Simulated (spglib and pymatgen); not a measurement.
## HoCuGe: a form to analyse

Here is the system:

```xyz
6
Lattice="4.1821 0.0000 0.0000 -2.0911 3.6218 0.0000 0.0000 0.0000 7.3853" Properties=species:S:1:pos:R:3 pbc="T T T"
Ho     0.0000     0.0000     0.0000
Ho     0.0000     0.0000     3.6926
Cu     2.0911     1.2073     5.5389
Cu     0.0000     2.4145     1.8463
Ge     2.0911     1.2073     1.8463
Ge     0.0000     2.4145     5.5389
```

Problem. Reduce this cell to its standard setting and name the space group.

Solution. Hexagonal, point group 6/mmm, Pearson symbol hP6; the primitive cell holds 6 atoms. Sites, in one of the equivalent choices of origin:

Space group P6₃/mmc (No. 194); a = b = 4.1821 Å, c = 7.3853 Å, α = β = 90.00°, γ = 120.00°

```
atom  site  symmetry       x       y       z
----  ----  --------  ------  ------  ------
Ho      2a      -3m.  0.0000  0.0000  0.0000
Cu      2c      -6m2  0.3333  0.6667  0.2500
Ge      2d      -6m2  0.6667  0.3333  0.2500
```

Structure: Materials Project mp-1072037, relaxed with DFT. Worked out with spglib and pymatgen to 0.01 Å.
